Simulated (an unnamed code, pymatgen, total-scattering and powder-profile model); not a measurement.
**Polymorphs of BiB₃ by powder diffraction**

Calculated pattern (pymatgen): kinematic powder X-ray diffraction, neutral independent atoms without anomalous dispersion, Lorentz-polarisation factor of an unpolarised beam without monochromator, isotropic B of 0.72 Å² (Bi) and 1.24 Å² (B).

Reference patterns for Cu Kα (mean) X-rays, λ = 1.54184 Å (the strongest 22 lines at most, each phase's strongest in the range = 100):

A. BiB3: I4/mmm, a = 3.345 Å, c = 9.867 Å, 8 atoms in the cell, 7.26 g/cm³.

| 2θ (°) | d (Å) | I | hkl |
| --- | --- | --- | --- |
| 17.98 | 4.9336 | 72.3 | 002 |
| 28.17 | 3.1681 | 100.0 | 101 |
| 36.42 | 2.4668 | 17.1 | 004 |
| 38.04 | 2.3654 | 22.7 | 110 |
| 38.38 | 2.3453 | 44.3 | 103 |
| 42.38 | 2.1330 | 43.7 | 112 |
| 53.69 | 1.7073 | 16.4 | 114 |
| 53.95 | 1.6997 | 16.2 | 105 |
| 54.89 | 1.6726 | 9.7 | 200 |
| 55.91 | 1.6445 | 3.6 | 006 |
| 58.24 | 1.5841 | 12.7 | 202 |
| 62.83 | 1.4791 | 20.0 | 211 |
| 67.68 | 1.3844 | 9.8 | 204 |
| 68.96 | 1.3618 | 14.9 | 213 |
| 69.63 | 1.3503 | 9.0 | 116 |
| 72.81 | 1.2990 | 6.3 | 107 |
| 80.58 | 1.1922 | 9.4 | 215 |
| 82.20 | 1.1727 | 4.5 | 206 |
| 84.18 | 1.1501 | 4.2 | 222 |
| 88.17 | 1.1080 | 3.8 | 301 |
| 89.64 | 1.0936 | 3.6 | 118 |
| 92.58 | 1.0665 | 4.2 | 224 |

B. BiB3: Pm-3m, a = 3.816 Å, 4 atoms in the cell, 7.21 g/cm³.

| 2θ (°) | d (Å) | I | hkl |
| --- | --- | --- | --- |
| 23.31 | 3.8159 | 100.0 | 100 |
| 33.20 | 2.6983 | 82.7 | 110 |
| 40.97 | 2.2031 | 40.6 | 111 |
| 47.66 | 1.9080 | 19.2 | 200 |
| 53.71 | 1.7065 | 41.3 | 210 |
| 59.32 | 1.5578 | 30.2 | 211 |
| 69.70 | 1.3491 | 11.3 | 220 |
| 74.61 | 1.2720 | 18.4 | 221, 300 |
| 79.42 | 1.2067 | 12.3 | 310 |
| 84.14 | 1.1505 | 13.2 | 311 |
| 88.83 | 1.1016 | 3.9 | 222 |
| 93.51 | 1.0583 | 8.5 | 320 |

All phases are invented structures, not known compounds.

Simulated profile: kinematic lines, pseudo-Voigt shape with a Gaussian part from the instrument and a Lorentzian part 0.9λ/(D cos θ) + 4ε tan θ from the sample; no absorption or asymmetry.

The scan: Cu Kα1+Kα2 X-rays, λ = 1.5406 Å (Kα1); 5° to 80° in steps of 0.01°; instrument width H² = U tan²θ + V tan θ + W with U = 0.0254, V = -0.00797, W = 0.00669 deg²; strongest peak 10000 counts, Poisson noise, background 1 % of it at low angle. Picked peaks:

```
2θ (°)  height
23.300   100.0
33.178    72.1
40.932    33.9
41.032    17.4
47.626    15.5
47.749     8.0
53.667    30.7
53.810    15.8
59.273    21.5
59.433    10.5
69.632     7.2
69.830     3.8
74.540    11.0
74.758     5.4
79.343     7.0
79.577     3.7
```

Some picked peaks are Kα2 partners.

**Question.** Which of the listed phases is the sample?

B (BiB3, Pm-3m): its lines 100 (d = 3.816 Å) at 23.30°, 110 (d = 2.698 Å) at 33.18°, 111 (d = 2.203 Å) at 40.93° and 211 (d = 1.558 Å) at 59.27° stand free of the others.

The sample is form B alone (an ideal sample).

Measured cost of this study's runs, whether or not they are used above (BiB3), all on 4 threads of Arm Neoverse V2, shared host:

| program | run | level | atoms | k-mesh | cutoff | runs | wall time |
| --- | --- | --- | --- | --- | --- | --- | --- |
| pymatgen | X-ray powder pattern | – | – | – | – | 2 | 1.2 s each |
| unnamed code | cell relaxation | PBE | 4 | 10×10×10 | 420 eV | 1 | 15 s |
| unnamed code | cell relaxation | PBE | 4 | 8×8×8 | 420 eV | 1 | 2.6 s |

[Logs are printed without paths, hosts, clocks, repeated set-up lines and the standing remarks that a program may print on its own settings, such as how far it seeks lower states.]

[A formula made up here can match a known compound.]
